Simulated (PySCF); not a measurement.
Gas-phase reaction: 3 SnH₄ + 6 C₄H₆ (butadiene) → 3 Sn(CH₃)₄ + 2 C₆H₆

Energies from PySCF (xtb for GFN2), thermal terms from the rigid-rotor harmonic-oscillator model, ideal gas at 1 bar. † marks an energy on the PBE0/def2-TZVP geometry and frequencies; other levels use their own. MP2 and CCSD(T) freeze the core. All species are closed-shell singlets. B3LYP is the form with VWN-RPA correlation. Sn: scalar-relativistic def2 core potential, no spin-orbit coupling. MP2 isn't extrapolated to the basis-set limit. CCSD(T) isn't extrapolated to the basis-set limit.

| level | ΔH°(298 K), kJ |
|---|---|
| B3LYP/def2-TZVP† | -875 |
| CCSD(T)/def2-SVP† | -885 |
| GFN2-xTB | … |
| HF/def2-TZVP† | -797 |
| MP2/def2-TZVPP† | -1192 |
| PBE/def2-SVP | … |
| PBE0/def2-SVP† | -1027 |
| PBE0/def2-TZVP | … |
| r2SCAN/def2-TZVP† | … |
| ωB97M-V/def2-TZVP† | -1032 |
| ωB97X-V/def2-TZVP† | -1065 |

Question: Some entries are withheld; supply them.

Answer: 
- GFN2-xTB, ΔH°(298 K), kJ: -508
- PBE/def2-SVP, ΔH°(298 K), kJ: -944
- PBE0/def2-TZVP, ΔH°(298 K), kJ: -1046
- r2SCAN/def2-TZVP†, ΔH°(298 K), kJ: -1032
